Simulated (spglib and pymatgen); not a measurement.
## Tb(CuGe)₂ structure problem

The cell below is in an arbitrary setting: basis, origin, orientation and order of atoms are not standard.

```
CELL_PARAMETERS angstrom
    -10.94824     1.06393    -0.57858
     -4.45057    -3.78671     0.50034
      5.51068     0.70835     1.87822
ATOMIC_POSITIONS crystal
  Cu 0.16695 0.83325 0.30913
  Cu 0.66695 0.33325 0.80913
  Ge 0.29733 0.46363 0.93951
  Ge 0.53657 0.70287 0.17875
  Tb 0.91695 0.08325 0.55913
```

Q: Find the space group, the conventional cell and the occupied Wyckoff positions.

A: Tetragonal, point group 4/mmm, Pearson symbol tI10; the primitive cell holds 5 atoms. Sites, in one of the equivalent choices of origin:

Space group I4/mmm (No. 139); a = 4.032 Å, b = 4.032 Å, c = 10.251 Å, α = 90.00°, β = 90.00°, γ = 90.00°

```csv
atom,site,symmetry,x,y,z
Tb,2a,4/mmm,0.0000,0.0000,0.0000
Cu,4d,-4m2,0.0000,0.5000,0.2500
Ge,4e,4mm,0.0000,0.0000,0.3804
```

Structure: Materials Project mp-4521, relaxed with DFT. By spglib and pymatgen, symprec 0.01 Å.
